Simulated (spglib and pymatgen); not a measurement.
Space group C2/c (No. 15); a = 12.8574 Å, b = 6.2367 Å, c = 8.3645 Å, α = 90.00°, β = 96.88°, γ = 90.00°

```
atom  site  symmetry       x       y       z
----  ----  --------  ------  ------  ------
Gd      8f         1  0.1780  0.3918  0.1798
Gd      4e         2  0.0000  0.1037  0.7500
B       8f         1  0.1808  0.0909  0.5214
O       8f         1  0.2609  0.0546  0.0749
O       8f         1  0.1495  0.0983  0.3568
O       8f         1  0.3506  0.2685  0.3661
F       8f         1  0.0524  0.1794  0.0414
F       4e         2  0.0000  0.5218  0.2500
```

Primitive lattice vectors (Å):
```
 6.4287  -3.1184   0.0000
 6.4287   3.1184   0.0000
-1.0015   0.0000   8.3043
```

### Question
Compute the reciprocal basis b1, b2, b3 (a_i·b_j = 2π δ_ij).

### Answer
rows in 1/Å:
```
 0.4887  -1.0074   0.0589
 0.4887   1.0074   0.0589
 0.0000   0.0000   0.7566
```

Zone volume 0.7450 Å⁻³.

### Question
Reduce the Γ-centred 4×4×4 Monkhorst–Pack mesh by symmetry and time reversal: how many points are left?

### Answer
24 of 64.

The structure is the DFT-relaxed one (GGA, GGA+U or r2SCAN) of Materials Project entry mp-669375. Analysis: spglib and pymatgen, 0.01 Å.
